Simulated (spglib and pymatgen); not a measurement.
```cif
data_Mo2W2
_chemical_formula_sum 'Mo2 W2'
_space_group_name_H-M_alt 'Cmmm'
_space_group_IT_number 65
_space_group_name_Hall '-C 2 2'
_cell_length_a 3.15857
_cell_length_b 4.46860
_cell_length_c 4.48659
_cell_angle_alpha 90.000
_cell_angle_beta 90.000
_cell_angle_gamma 90.000
loop_
_space_group_symop_operation_xyz
  'x, y, z'
  '-x, -y, -z'
  '-x, -y, z'
  'x, y, -z'
  'x, -y, -z'
  '-x, y, z'
  '-x, y, -z'
  'x, -y, z'
  'x+1/2, y+1/2, z'
  '-x+1/2, -y+1/2, -z'
  '-x+1/2, -y+1/2, z'
  'x+1/2, y+1/2, -z'
  'x+1/2, -y+1/2, -z'
  '-x+1/2, y+1/2, z'
  '-x+1/2, y+1/2, -z'
  'x+1/2, -y+1/2, z'
loop_
_atom_site_label
_atom_site_type_symbol
_atom_site_symmetry_multiplicity
_atom_site_Wyckoff_symbol
_atom_site_fract_x
_atom_site_fract_y
_atom_site_fract_z
_atom_site_occupancy
Mo1 Mo 2 a 0.00000 0.00000 0.00000 1
W1 W 2 c 0.00000 0.50000 0.50000 1
```

### Question
Which lines does a powder of this crystal give with Ag Kα radiation (λ = 0.560885 Å)?

### Answer
Simulated powder pattern, Ag Kα, λ = 0.560885 Å (kinematic, ideal powder, no thermal factors, no anomalous dispersion; the 30 strongest lines at most, above 1 %, up to 2θ = 30°):

| 2θ (°) | I/Imax (%) | hkl |
|---|---|---|
| 7.17 | 11 | (001) |
| 12.48 | 6.7 | (110) |
| 14.36 | 25 | (002) |
| 14.41 | 100 | (111) |
| 14.42 | 25 | (020) |
| 16.12 | 3.7 | (021) |
| 19.07 | 4.9 | (112) |
| 20.41 | 19 | (022) |
| 20.46 | 9.6 | (200) |
| 21.70 | 1.7 | (201) |
| 24.03 | 1.3 | (130) |
| 25.04 | 21 | (113) |
| 25.09 | 10 | (202) |
| 25.11 | 21 | (131) |
| 25.12 | 10 | (220) |
| 26.08 | 1.0 | (023) |
| 26.15 | 2.0 | (221) |
| 28.11 | 1.6 | (132) |
| 28.96 | 3.3 | (004) |
| 29.05 | 13 | (222) |
| 29.08 | 3.3 | (040) |

Coordinates from mp-1221387 of the Materials Project (computed, not measured). Analysis: spglib and pymatgen, 0.01 Å.
